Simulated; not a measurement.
Relaxation of [Al(Me)3(NH3)]+ (intended: bonds 3 Al–C, 1 Al–N, 9 C–H, 3 H–N; torsions set: C2-Al1-C6-H7 = 0 deg, C2-Al1-C10-H11 = 120 deg). Method: PBE/def2-TZVP, unrestricted.

Input for the program:
```yaml
crystal:
  periodic: [false, false, false]
  atoms:
    - { symbol: Al, position_ang: [-0.2335, 0.1103, 0.1942] }
    - { symbol: C, position_ang: [0.0726, 2.0756, -0.097] }
    - { symbol: H, position_ang: [0.9104, 2.3361, -0.7549] }
    - { symbol: H, position_ang: [0.2661, 2.5968, 0.8453] }
    - { symbol: H, position_ang: [-0.8043, 2.5674, -0.5285] }
    - { symbol: C, position_ang: [0.4138, -0.7018, 1.9145] }
    - { symbol: H, position_ang: [0.8971, 0.0314, 2.5691] }
    - { symbol: H, position_ang: [1.1293, -1.5269, 1.8117] }
    - { symbol: H, position_ang: [-0.4198, -1.1085, 2.4959] }
    - { symbol: C, position_ang: [-1.8019, -0.7494, -0.7216] }
    - { symbol: H, position_ang: [-1.4831, -1.5512, -1.3945] }
    - { symbol: H, position_ang: [-2.3487, -0.0398, -1.3497] }
    - { symbol: H, position_ang: [-2.5532, -1.1998, -0.0621] }
    - { symbol: N, position_ang: [1.2988, -0.6198, -1.0724] }
    - { symbol: H, position_ang: [1.3975, -1.6251, -0.9632] }
    - { symbol: H, position_ang: [2.1848, -0.1782, -0.8434] }
    - { symbol: H, position_ang: [1.0747, -0.4176, -2.0427] }
basis:
  gaussian: { orbitals: def2-TZVP }
hamiltonian:
  xc: pbe
total_charge: 1
magnetization:
  spin_polarized: true
  initial_magnetization: 1
relax:
  f_tol: 0.004
  max_steps: 150
  escape_saddle: false
```

Output:

```
[...]
integrals: 0.17 GiB planned
1482 factors; their error is unknown
mean field: 1.42 GiB planned
mean field evaluation 256: about -11379.1120 eV, gradient 2.3e0 eV
mean field -11379.09772315 eV, -418.1741282962 hartree, gradient 2.4e-5 eV, S^2 0.753814; 0 other end points of the search recorded, 0 dependent functions left out
the calculation of the forces begins
reference -11379.09777005 eV, -418.1741300198 hartree; 25, 24 occupied and 208, 209 virtual orbitals, 1482 factors
relax step  26: F+E_penalty+E_count = -11379.09772315 eV  Δ(F+E_penalty+E_count) = -7.680e-4 eV  max|allowed force component| = 1.241e-1 eV/Å  Δτ_max = 0.0936 Å  (33 SCF iters, accepted)
these checks for a lower state are left out or cut short: starts, cluster_reference, orbital_swaps, neighbouring_geometries, increment
integrals: 0.17 GiB planned
1482 factors; their error is unknown
mean field: 1.42 GiB planned
mean field -11379.09882698 eV, -418.1741688612 hartree, gradient 1.3e-5 eV, S^2 0.753811; 0 other end points of the search recorded, 0 dependent functions left out
the calculation of the forces begins
reference -11379.09887389 eV, -418.1741705853 hartree; 25, 24 occupied and 208, 209 virtual orbitals, 1482 factors
relax step  27: F+E_penalty+E_count = -11379.09882698 eV  Δ(F+E_penalty+E_count) = -1.104e-3 eV  max|allowed force component| = 3.182e-2 eV/Å  Δτ_max = 0.0228 Å  (33 SCF iters, accepted)
these checks for a lower state are left out or cut short: starts, cluster_reference, orbital_swaps, neighbouring_geometries, increment
integrals: 0.17 GiB planned
1482 factors; their error is unknown
mean field: 1.42 GiB planned
mean field -11379.09921451 eV, -418.1741831028 hartree, gradient 1.3e-5 eV, S^2 0.753813; 0 other end points of the search recorded, 0 dependent functions left out
the calculation of the forces begins
reference -11379.09926148 eV, -418.1741848290 hartree; 25, 24 occupied and 208, 209 virtual orbitals, 1482 factors
relax step  28: F+E_penalty+E_count = -11379.09921451 eV  Δ(F+E_penalty+E_count) = -3.875e-4 eV  max|allowed force component| = 1.908e-2 eV/Å  Δτ_max = 0.0368 Å  (33 SCF iters, accepted)
these checks for a lower state are left out or cut short: starts, cluster_reference, orbital_swaps, neighbouring_geometries, increment
integrals: 0.17 GiB planned
1482 factors; their error is unknown
mean field: 1.42 GiB planned
mean field -11379.09942906 eV, -418.1741909874 hartree, gradient 1.2e-5 eV, S^2 0.753813; 0 other end points of the search recorded, 0 dependent functions left out
the calculation of the forces begins
reference -11379.09947614 eV, -418.1741927175 hartree; 25, 24 occupied and 208, 209 virtual orbitals, 1482 factors
relax step  29: F+E_penalty+E_count = -11379.09942906 eV  Δ(F+E_penalty+E_count) = -2.146e-4 eV  max|allowed force component| = 4.385e-2 eV/Å  Δτ_max = 0.0542 Å  (34 SCF iters, accepted)
these checks for a lower state are left out or cut short: starts, cluster_reference, orbital_swaps, neighbouring_geometries, increment
integrals: 0.17 GiB planned
1482 factors; their error is unknown
mean field: 1.42 GiB planned
mean field evaluation 288: about -11379.0995 eV, gradient 3.4e-3 eV
mean field -11379.09953770 eV, -418.1741949799 hartree, gradient 1.2e-5 eV, S^2 0.753814; 0 other end points of the search recorded, 0 dependent functions left out
the calculation of the forces begins
reference -11379.09958479 eV, -418.1741967101 hartree; 25, 24 occupied and 208, 209 virtual orbitals, 1482 factors
relax step  30: F+E_penalty+E_count = -11379.09953770 eV  Δ(F+E_penalty+E_count) = -1.086e-4 eV  max|allowed force component| = 1.652e-2 eV/Å  Δτ_max = 0.0082 Å  (35 SCF iters, accepted)
these checks for a lower state are left out or cut short: starts, cluster_reference, orbital_swaps, neighbouring_geometries, increment
integrals: 0.17 GiB planned
1482 factors; their error is unknown
mean field: 1.42 GiB planned
mean field -11379.09958704 eV, -418.1741967931 hartree, gradient 1.2e-5 eV, S^2 0.753812; 0 other end points of the search recorded, 0 dependent functions left out
the calculation of the forces begins
reference -11379.09963414 eV, -418.1741985239 hartree; 25, 24 occupied and 208, 209 virtual orbitals, 1482 factors
relax step  31: F+E_penalty+E_count = -11379.09958704 eV  Δ(F+E_penalty+E_count) = -4.934e-5 eV  max|allowed force component| = 2.087e-3 eV/Å  Δτ_max = 0.0142 Å  (34 SCF iters, accepted)
these checks for a lower state are left out or cut short: starts, cluster_reference, orbital_swaps, neighbouring_geometries, increment
integrals: 0.17 GiB planned
1482 factors; their error is unknown
mean field: 1.42 GiB planned
mean field -11379.09960650 eV, -418.1741975080 hartree, gradient 1.2e-5 eV, S^2 0.753812; 0 other end points of the search recorded, 0 dependent functions left out
the calculation of the forces begins
reference -11379.09965361 eV, -418.1741992393 hartree; 25, 24 occupied and 208, 209 virtual orbitals, 1482 factors
relax step  32: F+E_penalty+E_count = -11379.09960650 eV  Δ(F+E_penalty+E_count) = -1.945e-5 eV  max|allowed force component| = 2.240e-3 eV/Å  Δτ_max = 0.0144 Å  (34 SCF iters, accepted)
these checks for a lower state are left out or cut short: starts, cluster_reference, orbital_swaps, neighbouring_geometries, increment
integrals: 0.17 GiB planned
1482 factors; their error is unknown
mean field: 1.42 GiB planned
mean field -11379.09961378 eV, -418.1741977758 hartree, gradient 2.1e-5 eV, S^2 0.753812; 0 other end points of the search recorded, 0 dependent functions left out
the calculation of the forces begins
reference -11379.09966090 eV, -418.1741995071 hartree; 25, 24 occupied and 208, 209 virtual orbitals, 1482 factors
relax step  33: F+E_penalty+E_count = -11379.09961378 eV  Δ(F+E_penalty+E_count) = -7.286e-6 eV  max|allowed force component| = 2.501e-3 eV/Å  Δτ_max = 0.0080 Å  (33 SCF iters, accepted)
these checks for a lower state are left out or cut short: starts, cluster_reference, orbital_swaps, neighbouring_geometries, increment
integrals: 0.17 GiB planned
1482 factors; their error is unknown
mean field: 1.42 GiB planned
mean field -11379.09962023 eV, -418.1741980129 hartree, gradient 1.2e-5 eV, S^2 0.753812; 0 other end points of the search recorded, 0 dependent functions left out
the calculation of the forces begins
reference -11379.09966734 eV, -418.1741997441 hartree; 25, 24 occupied and 208, 209 virtual orbitals, 1482 factors
relax step  34: F+E_penalty+E_count = -11379.09962023 eV  Δ(F+E_penalty+E_count) = -6.451e-6 eV  max|allowed force component| = 3.517e-3 eV/Å  Δτ_max = 0.0089 Å  (35 SCF iters, accepted)
integrals: 0.17 GiB planned
1482 factors; their error is unknown
mean field: 1.42 GiB planned
mean field evaluation 320: about -11379.0996 eV, gradient 4.1e-5 eV
mean field -11379.09962023 eV, -418.1741980128 hartree, gradient 4.1e-5 eV, S^2 0.753812; 2 other end points of the search recorded, 0 dependent functions left out
the calculation of the forces begins
reference -11379.09966734 eV, -418.1741997441 hartree; 25, 24 occupied and 208, 209 virtual orbitals, 1482 factors
Total energy: -11379.09966734 eV, -418.1741997441 hartree
Atom 0 at    -0.052750     0.209606     0.028492 Å, force     0.000842     0.000111     0.001417 eV/Å
Atom 1 at    -0.009780     2.145629    -0.070677 Å, force    -0.000556    -0.000268    -0.000140 eV/Å
Atom 2 at    -0.119134     2.517722    -1.102160 Å, force     0.000181     0.000046    -0.000578 eV/Å
Atom 3 at     0.928872     2.568100     0.322713 Å, force     0.000376     0.000040     0.000281 eV/Å
Atom 4 at    -0.828141     2.590991     0.515445 Å, force    -0.000294     0.000043    -0.000090 eV/Å
Atom 5 at     0.077941    -0.845834     1.812843 Å, force    -0.000467     0.000469    -0.001238 eV/Å
Atom 6 at     1.023752    -0.385712     2.150584 Å, force    -0.000067    -0.000180     0.000292 eV/Å
Atom 7 at     0.143255    -1.928757     1.684237 Å, force     0.000113     0.000236     0.000215 eV/Å
Atom 8 at    -0.781115    -0.537990     2.417567 Å, force     0.000480    -0.000400     0.000083 eV/Å
Atom 9 at    -1.667855    -0.938150    -0.587108 Å, force    -0.001255    -0.000845    -0.000669 eV/Å
Atom 10 at    -1.480498    -2.014369    -0.566569 Å, force    -0.000081     0.000500     0.000109 eV/Å
Atom 11 at    -1.724033    -0.522936    -1.609408 Å, force     0.000168    -0.000044     0.000393 eV/Å
Atom 12 at    -2.518578    -0.641631     0.034785 Å, force     0.000516     0.000184     0.000035 eV/Å
Atom 13 at     1.520214    -0.469898    -1.091458 Å, force     0.002341    -0.000798    -0.002458 eV/Å
Atom 14 at     1.623567    -1.491818    -1.117550 Å, force    -0.000008     0.003433     0.000057 eV/Å
Atom 15 at     2.415712    -0.095420    -0.751441 Å, force    -0.002831    -0.001626    -0.001224 eV/Å
Atom 16 at     1.449170    -0.160034    -2.069595 Å, force     0.000541    -0.000900     0.003517 eV/Å
Dipole moment:     0.590419    -0.490731    -0.410174 e Å
```

Vibrations at the relaxed geometry, end of the output:

```
Atom 10 at    -1.480498    -2.014369    -0.566569 Å, force     0.000293     0.000512     0.000430 eV/Å
Atom 11 at    -1.724033    -0.522935    -1.609408 Å, force     0.000169     0.000039     0.000385 eV/Å
Atom 12 at    -2.518578    -0.641630     0.034785 Å, force     0.000524     0.000194     0.000055 eV/Å
Atom 13 at     1.520214    -0.469898    -1.091458 Å, force     0.002167    -0.000619    -0.002348 eV/Å
Atom 14 at     1.623567    -1.491818    -1.117550 Å, force     0.000135     0.003407    -0.000066 eV/Å
Atom 15 at     2.415712    -0.095420    -0.751440 Å, force    -0.002802    -0.001682    -0.001268 eV/Å
Atom 16 at     1.449170    -0.160034    -2.069595 Å, force     0.000576    -0.000996     0.003484 eV/Å
Dipole moment:     0.590425    -0.490733    -0.410174 e Å
Vibrations: 59.28 79.98 91.86 96.08 113.46 135.93 143.49 168.63 176.34 315.50 406.19 459.27 541.68 552.80 580.58 584.05 622.37 630.91 662.95 687.47 745.58 947.99 1116.75 1207.39 1307.61 1325.01 1325.13 1380.62 1387.34 1393.68 1394.91 1605.70 1610.03 2949.62 2951.48 2963.20 3032.43 3044.49 3092.48 3094.20 3144.95 3147.27 3344.87 3430.59 3440.86 cm⁻¹, zero-point energy 3.812080 eV
```

Outcome: the intended bonds are there; minimum. <S²> = 0.75. Bonds are judged by distance (1.2 times the sum of covalent radii, 1.32 for bridging hydrogen, 1.5 where pieces are held stiffly; atoms across a flat four-ring of two O, N, S or halogen bridges, and doubly bridged s-block atoms, are not joined).
